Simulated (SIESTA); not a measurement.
Band structure of ZnCo (P1, 2 atoms in the cell).

```
CELL_PARAMETERS angstrom
      2.60722     0.00000     0.00000
     -1.30361     2.25792     0.00000
      0.00000     0.00000     4.17168
ATOMIC_POSITIONS crystal
  Zn 0.65607 0.32056 0.99359
  Co 0.01060 0.01277 0.50641
```
Moments meant for the start (each program seeds them in its own way; μB, in the order of the atoms Zn Co): 0.0 3.0.

Computed with SIESTA with LDA PW92, numerical atomic orbitals DZP, PseudoDojo LDA standard norm-conserving potentials (rewritten from UPF to PSML).

Settings: XC.functional = LDA; XC.authors = PW92; potentials = PseudoDojo LDA standard; PAO.BasisSize = DZP; PAO.EnergyShift = 0.01 Ry; MeshCutoff = 300 Ry; kgrid.MonkhorstPack = 9 9 5; OccupationFunction = FD; ElectronicTemperature = 100 meV; Spin = polarized; DM.InitSpin = [1 +0.00, 2 +3.00]; MaxSCFIterations = 150; SCF.Mixer.Method = Pulay; SCF.Mixer.Weight = 0.1.

The starting cell comes from a database of computed structures (which also holds hypothetical and non-ambient phases and stackings), without a prior relaxation at this level. Its atoms were displaced at random from the sites of space group no. 187. With one magnetic atom in the cell only a parallel order is possible. Values carry the incompleteness of an atom-centred basis.

Levels in eV from the Fermi level, bands 16 to 21 of the first spin channel:
```json
[
 {"point": "Γ", "16": "-1.84", "17": "-1.84", "18": "-1.54", "19": "-0.95", "20": "-0.93", "21": "3.47"},
 {"point": "M", "16": "-2.77", "17": "-1.58", "18": "-1.18", "19": "-0.29", "20": "1.24", "21": "7.12"},
 {"point": "K", "16": "-2.42", "17": "-2.12", "18": "-1.74", "19": "1.87", "20": "2.35", "21": "2.51"},
 {"point": "A", "16": "-2.41", "17": "-1.81", "18": "-1.81", "19": "-0.97", "20": "-0.96", "21": "12.70"},
 {"point": "L", "16": "-1.50", "17": "-1.35", "18": "-1.21", "19": "-0.29", "20": "0.30", "21": "3.21"},
 {"point": "H", "16": "-2.53", "17": "-2.14", "18": "-1.15", "19": "1.53", "20": "3.71", "21": "4.29"}
]
```

Bands cross the Fermi level along this path, so the cell is metallic at this level.

Higher empty bands are left out: an atom-centred basis made for the valence describes them poorly.

The net moment of the cell came out as 1.11 μB.
